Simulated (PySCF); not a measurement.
Gas-phase reaction: 3 GeCl2 + GeH4 + 6 Cl ⇌ 4 GeHCl3

Energies from PySCF (xtb for GFN2), thermal terms from the rigid-rotor harmonic-oscillator model, ideal gas at 1 bar. † marks an energy on the PBE0/def2-TZVP geometry and frequencies; other levels use their own. CCSD(T) freezes the core. 6-31G* has spherical d functions here. Open shells (unrestricted): Cl (multiplicity 2); the rest are closed-shell singlets. GFN2 has no spin-polarisation term. Spin-orbit splitting is ignored; it lowers the true energy and changes the entropy of Cl. B3LYP is the form with VWN-RPA correlation. Ge: all electrons, no relativistic terms. CCSD(T) isn't extrapolated to the basis-set limit.

```json
[
 {"level": "B3LYP/6-31G*", "ΔH°(298 K), kJ": "-1546"},
 {"level": "BLYP/def2-TZVP†", "ΔH°(298 K), kJ": "-1534"},
 {"level": "CCSD(T)/def2-SVP†", "ΔH°(298 K), kJ": "-1639"},
 {"level": "GFN2-xTB", "ΔH°(298 K), kJ": "-1544"},
 {"level": "HF/6-31G*", "ΔH°(298 K), kJ": "(withheld)"},
 {"level": "HF/def2-TZVP†", "ΔH°(298 K), kJ": "(withheld)"},
 {"level": "M06-2X/def2-TZVP†", "ΔH°(298 K), kJ": "-1861"},
 {"level": "PBE/def2-SVP", "ΔH°(298 K), kJ": "-1755"},
 {"level": "PBE0/def2-TZVP", "ΔH°(298 K), kJ": "(withheld)"},
 {"level": "LDA/def2-TZVP†", "ΔH°(298 K), kJ": "(withheld)"}
]
```

Fill in the missing entries.


- HF/6-31G*, ΔH°(298 K), kJ: -1242
- HF/def2-TZVP†, ΔH°(298 K), kJ: -1347
- PBE0/def2-TZVP, ΔH°(298 K), kJ: -1780
- LDA/def2-TZVP†, ΔH°(298 K), kJ: -2083
